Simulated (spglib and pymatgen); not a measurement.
## MoPRh in Pnma

Space group Pnma (No. 62); a = 5.948 Å, b = 3.923 Å, c = 6.980 Å, α = β = γ = 90.00°

```csv
atom,site,symmetry,x,y,z
Mo,4c,.m.,0.0331,0.2500,0.8364
P,4c,.m.,0.2482,0.2500,0.1146
Rh,4c,.m.,0.1367,0.2500,0.4269
```

Question: Generate every atomic position in the conventional cell.

Answer: 12 atoms, in fractional coordinates:

```
atom       x       y       z
----  ------  ------  ------
Mo    0.0331  0.2500  0.8364
Mo    0.4669  0.7500  0.3364
Mo    0.5331  0.2500  0.6636
Mo    0.9669  0.7500  0.1636
P     0.2482  0.2500  0.1146
P     0.2518  0.7500  0.6146
P     0.7482  0.2500  0.3854
P     0.7518  0.7500  0.8854
Rh    0.1367  0.2500  0.4269
Rh    0.3633  0.7500  0.9269
Rh    0.6367  0.2500  0.0731
Rh    0.8633  0.7500  0.5731
```

Coordinates from mp-1103150 of the Materials Project (computed, not measured). By spglib and pymatgen, symprec 0.01 Å.
